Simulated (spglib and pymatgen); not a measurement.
Space group P4₂/nmc, origin choice 1 (No. 137); a = b = 5.002 Å, c = 6.980 Å, α = β = γ = 90.00°

```csv
atom,site,symmetry,x,y,z
Dy,2a,-4m2,0.0000,0.0000,0.0000
Co,8g,.m.,0.0000,0.2459,0.3623
B,8g,.m.,0.3254,0.0000,0.3427
```

**Question.** Compute the powder pattern for Cu Kα radiation (λ = 1.54184 Å).

**Answer.** Simulated powder pattern, Cu Kα, λ = 1.54184 Å (kinematic, ideal powder, no thermal factors, no anomalous dispersion; the 30 strongest lines at most, above 1 %, up to 2θ = 90°):

```csv
2θ (°),d (Å),I/Imax (%),hkl
21.86,4.066,22,(101)
25.18,3.537,36,(110)
25.52,3.490,8.7,(002)
31.25,2.862,18,(102)
35.91,2.501,18,(200)
36.16,2.484,35,(112)
38.23,2.354,31,(201)
42.43,2.130,100,(211)
42.87,2.110,61,(103)
44.57,2.033,18,(202)
48.33,1.883,16,(212)
53.81,1.704,5.9,(203)
58.34,1.582,8.4,(310)
58.51,1.578,13,(222)
59.02,1.565,8.3,(114)
61.65,1.504,4.2,(302)
64.70,1.441,12,(312)
65.19,1.431,5.7,(204)
69.02,1.361,22,(321)
69.34,1.355,15,(303)
69.96,1.345,7.7,(105)
76.12,1.250,11,(400)
76.73,1.242,21,(224)
78.46,1.219,4.8,(205)
81.22,1.184,3.8,(215)
82.26,1.172,6.4,(314)
83.00,1.163,2.5,(006)
84.56,1.146,2.4,(412)
87.29,1.117,2.5,(332)
88.54,1.104,5.5,(421)
```

The structure is the DFT-relaxed one (GGA, GGA+U or r2SCAN) of Materials Project entry mp-1189595. (spglib and pymatgen; tolerance 0.01 Å.)
